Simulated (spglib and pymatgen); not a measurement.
An unreduced description of a crystal follows.

```cif
data_Co20P12Y4
_chemical_formula_sum 'Co20 P12 Y4'
_space_group_name_H-M_alt 'P 1'
_space_group_IT_number 1
_cell_length_a 3.64075
_cell_length_b 15.90436
_cell_length_c 11.65339
_cell_angle_alpha 137.115
_cell_angle_beta 90.000
_cell_angle_gamma 103.233
loop_
_space_group_symop_operation_xyz
  'x, y, z'
loop_
_atom_site_label
_atom_site_type_symbol
_atom_site_fract_x
_atom_site_fract_y
_atom_site_fract_z
_atom_site_occupancy
Co1 Co 0.93343 0.93188 0.12552 1
Co2 Co 0.74503 0.24348 0.54572 1
Co3 Co 0.74503 0.74348 0.19512 1
Co4 Co 0.93343 0.43188 0.99212 1
Co5 Co 0.87193 0.87038 0.50962 1
Co6 Co 0.68843 0.68688 0.63852 1
Co7 Co 0.17793 0.67638 0.29222 1
Co8 Co 0.50003 0.49848 0.19212 1
Co9 Co 0.56153 0.05998 0.67462 1
Co10 Co 0.87193 0.37038 0.48502 1
Co11 Co 0.56153 0.55998 0.69922 1
Co12 Co 0.68843 0.18688 0.98912 1
Co13 Co 0.50003 0.99848 0.05872 1
Co14 Co 0.34933 0.84778 0.17312 1
Co15 Co 0.17793 0.17638 0.31442 1
Co16 Co 0.08413 0.08258 0.01112 1
Co17 Co 0.25553 0.75398 0.86982 1
Co18 Co 0.25553 0.25398 0.89202 1
Co19 Co 0.34933 0.34778 0.77632 1
Co20 Co 0.08413 0.58258 0.40792 1
P1 P 0.54673 0.54518 0.05872 1
P2 P 0.54673 0.04518 0.28552 1
P3 P 0.06883 0.06728 0.80162 1
P4 P 0.88673 0.38518 0.12552 1
P5 P 0.36463 0.36308 0.59742 1
P6 P 0.73793 0.23638 0.73022 1
P7 P 0.73793 0.73638 0.99642 1
P8 P 0.69553 0.19398 0.18782 1
P9 P 0.69553 0.69398 0.45402 1
P10 P 0.88673 0.88518 0.89872 1
P11 P 0.36463 0.86308 0.38262 1
P12 P 0.06883 0.56728 0.58682 1
Y1 Y 0.38473 0.88318 0.71152 1
Y2 Y 0.04873 0.04718 0.47272 1
Y3 Y 0.04873 0.54718 0.87552 1
Y4 Y 0.38473 0.38318 0.30872 1
```

**Question.** Determine the space group and list the independent atoms.

**Answer.** Orthorhombic, point group mmm, Pearson symbol oP36; the primitive cell holds 36 atoms. Sites, in one of the equivalent choices of origin:

Space group Pnma (No. 62); a = 11.653 Å, b = 3.641 Å, c = 10.193 Å, α = 90.00°, β = 90.00°, γ = 90.00°

```csv
atom,site,symmetry,x,y,z
Y,4c,.m.,0.2014,0.2500,0.9180
Co,4c,.m.,0.0111,0.7500,0.2888
Co,4c,.m.,0.4877,0.2500,0.4052
Co,4c,.m.,0.1753,0.2500,0.2217
Co,4c,.m.,0.1984,0.2500,0.6174
Co,4c,.m.,0.4333,0.2500,0.0333
P,4c,.m.,0.1134,0.2500,0.4200
P,4c,.m.,0.3669,0.2500,0.2288
P,4c,.m.,0.1074,0.7500,0.1021
```

Coordinates from mp-505011 of the Materials Project (computed, not measured). Analysis: spglib and pymatgen, 0.01 Å.
